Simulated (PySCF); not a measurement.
Gas-phase reaction: 6 SiH3 + 2 CHF = i-Si4H10 + SiH2F2 + ethylsilane

Energies from PySCF, thermal terms from the rigid-rotor harmonic-oscillator model, ideal gas at 1 bar. † marks an energy on the PBE0/def2-TZVP geometry and frequencies; other levels use their own. MP2 freezes the core. Open shells (unrestricted): SiH3 (multiplicity 2); the rest are closed-shell singlets. CHF: computed as isolated molecules; such fragments, hydroxides, amides, oligomers or adducts are transient or little studied in the gas. MP2 isn't extrapolated to the basis-set limit.

MP2/def2-TZVPP† gives ΔH°(298 K) = -2172 kJ.

**Question.** What do PBE0/def2-TZVP, BLYP/def2-TZVP†, M06-2X/def2-TZVP† give?

**Answer.** PBE0/def2-TZVP: -2100 kJ; BLYP/def2-TZVP†: -1947 kJ; M06-2X/def2-TZVP†: -2092 kJ. For scale, ΔH°(298 K) is -2172 kJ at this level, -2129 kJ at ωB97M-V/def2-TZVP†, and runs from -2312 to -1750 kJ over the 17 levels computed.
